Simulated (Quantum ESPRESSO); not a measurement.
Field gradients of BeTe from PBE PAW (JTH datasets; density from pw.x of a modified build of Quantum ESPRESSO, gradients reconstructed from it by a script), 20 Ha, k-mesh 7×7×4 through Γ:

```
CELL_PARAMETERS angstrom
      3.99664     0.00000     0.00000
     -1.99832     3.46119     0.00000
      0.00000     0.00000     6.58677
ATOMIC_POSITIONS crystal
  Be 0.66667 0.33333 0.49436
  Be 0.33333 0.66667 0.99436
  Te 0.66667 0.33333 0.87457
  Te 0.33333 0.66667 0.37457
```
The cell was made here from a computed Materials Project entry: Be1 and its equivalents moved by 0.04 Å along (0.00, 0.00, -1.00), space group kept. The parent is BeTe in P6₃mc; whether this form has been observed was not checked. Stability against distortions was not tested.

Vzz is the sum of three terms, each taken along its main axis: the smooth valence density, the ions (nucleus and frozen core) with the augmentation charges of all other spheres, and the all-electron minus smooth density in the atom's own sphere. The split hangs on the datasets.  Cores are frozen. Te had no test against all-electron runs. Spin–orbit coupling is left out, a limit on Te.

| site | smooth valence density | ions and other spheres | own sphere | Vzz (a.u.) |
|---|---|---|---|---|
| Te (atoms 3, 4) | 0.005 | -0.005 | (withheld) | (withheld) |

**Question.** Complete the blanks.

**Answer.** 
- Te (atoms 3, 4), own sphere: 0.082
- Te (atoms 3, 4), Vzz (a.u.): 0.082
